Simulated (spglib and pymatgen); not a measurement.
```cif
data_CTlY3
_chemical_formula_sum 'Y3 Tl1 C1'
_space_group_name_H-M_alt 'Pm-3m'
_space_group_IT_number 221
_space_group_name_Hall '-P 4 2 3'
_cell_length_a 4.90973
_cell_length_b 4.90973
_cell_length_c 4.90973
_cell_angle_alpha 90.000
_cell_angle_beta 90.000
_cell_angle_gamma 90.000
loop_
_atom_site_label
_atom_site_type_symbol
_atom_site_symmetry_multiplicity
_atom_site_Wyckoff_symbol
_atom_site_fract_x
_atom_site_fract_y
_atom_site_fract_z
_atom_site_occupancy
Y1 Y 3 c 0.00000 0.50000 0.50000 1
Tl1 Tl 1 a 0.00000 0.00000 0.00000 1
C1 C 1 b 0.50000 0.50000 0.50000 1
```

Task: What layers does a cut along (001) meet, and what is the surface unit cell?

Result: Surface mesh 4.910 Å × 4.910 Å, angle 90.0°, area 24.11 Å². The stacking repeats (up to a lateral shift) every 4.910 Å. Layers (atoms within 0.1 Å grouped), per mesh:

```
layer  height (Å)  atoms  gap to next (Å)
-----  ----------  -----  ---------------
1            0.00   C Y2             2.45
2            2.45   Tl Y             2.45
```

The structure is the DFT-relaxed one (GGA, GGA+U or r2SCAN) of Materials Project entry mp-9960. By spglib and pymatgen, symprec 0.01 Å.
